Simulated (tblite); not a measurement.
Cl3Gd (SMILES [Cl][Gd]([Cl])[Cl]), multiplicity 8, geometry from GFN2-xTB (such geometries of metal compounds can be far from the true shape) (GFN-xTB holds the 4f electrons in the core, so unpaired electrons go into valence orbitals and the state isn't the physical one); GFN1-xTB in tblite.

tblite was given this input:
```
$ tblite run mol.xyz --method gfn1 --charge 0 --spin 7 --spin-polarized --json tblite.json --no-restart

# file mol.xyz
4

Gd     0.28229542    -0.04901644    -0.05476300
Cl     2.69267389    -0.56285466    -0.58782680
Cl    -1.79896448    -0.35027554     1.45095180
Cl    -1.95646863     1.09766270    -0.65695841
```

The log (banner, timings and long lists left out):

```
ERROR STOP

Error termination. Backtrace:
-> Total number of electrons (24) and number unpaired electrons (7) is not compatible
xTB calculator
 | screened Coulomb repulsion
 | Coulomb electrostatics
 |  * isotropic Klopman-Ohno-Mataga-Nishimoto electrostatics
 |  * onsite third-order electrostatics
 | DFT-D3(BJ) dispersion correction
 | Interactions (1)
 | [1] spin polarization

[Fatal] Singlepoint calculation failed
```

The input was rejected before any calculation.
